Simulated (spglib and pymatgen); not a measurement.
Space group P4/mbm (No. 127); a = 5.908 Å, b = 5.908 Å, c = 8.376 Å, α = 90.00°, β = 90.00°, γ = 90.00°

```csv
atom,site,symmetry,x,y,z
K,4f,2.mm,0.0000,0.5000,0.2481
Mn,2b,4/m..,0.5000,0.5000,0.5000
Mn,2a,4/m..,0.0000,0.0000,0.0000
F,4h,m.2m,0.2257,0.2743,0.5000
F,4g,m.2m,0.2501,0.2499,0.0000
F,4e,4..,0.0000,0.0000,0.2500
```

**Question.** Do the factor-group analysis of the Γ-point phonons.

**Answer.** Point group 4/mmm, 20 atoms in the primitive cell, 60 modes. Γ = 4A1g + 3A2g + 2B1g + 3B2g + 6Eg + 3A1u + 6A2u + 3B1u + 12Eu. Acoustic: A2u + Eu. IR active: 5A2u + 11Eu. Raman active: 4A1g + 2B1g + 3B2g + 6Eg. Silent: 3A2g + 3A1u + 3B1u. (Labels as in phonopy's character tables, standard setting.)

Coordinates from mp-560382 of the Materials Project (computed, not measured). (spglib and pymatgen; tolerance 0.01 Å.)
